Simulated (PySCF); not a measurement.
Gas-phase reaction: 5 (CH3)2Si + H3SiCCH ⇌ 3 Si2H6 + 4 C3H4 (propyne)

Method: PySCF energies plus ideal-gas RRHO corrections (1 bar). † marks an energy on the PBE0/def2-TZVP geometry and frequencies; other levels use their own. MP2 freezes the core. 6-31G* has spherical d functions here. All species are closed-shell singlets. B3LYP is the form with VWN-RPA correlation. (CH3)2Si: computed as isolated molecules; such fragments, hydroxides, amides, oligomers or adducts are transient or little studied in the gas. MP2 isn't extrapolated to the basis-set limit.

| level | ΔH°(298 K), kJ |
|---|---|
| B3LYP/6-31G* | -4 |
| BLYP/def2-TZVP† | -51 |
| HF/def2-TZVP† | -114 |
| M06-2X/def2-TZVP† | ___ |
| MP2/def2-SVP† | -75 |
| PBE/def2-SVP | ___ |
| PBE0/def2-SVP† | ___ |

**Question.** Fill in the missing entries.

**Answer.** 
- M06-2X/def2-TZVP†, ΔH°(298 K), kJ: 47
- PBE/def2-SVP, ΔH°(298 K), kJ: -17
- PBE0/def2-SVP†, ΔH°(298 K), kJ: 6
